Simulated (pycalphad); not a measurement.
Computed with pycalphad from the COST 507 light-alloy database (1999), at 1 atm. The database dates from 1999; later assessments differ in places, in temperatures and in the compounds included. Phase fractions are per mole of atoms. Diffusion is slow at the low end, where real alloys seldom reach equilibrium.

Question: Give the equilibrium state of Fe-0.43Cu (at.%) at 750 K.

Answer: BCC_A2, fraction 0.996, with 0.06 Cu at.%; FCC_A1, fraction 0.004, with 99.96 Cu at.%.

FCC_A1 is fcc; BCC_A2 is bcc.
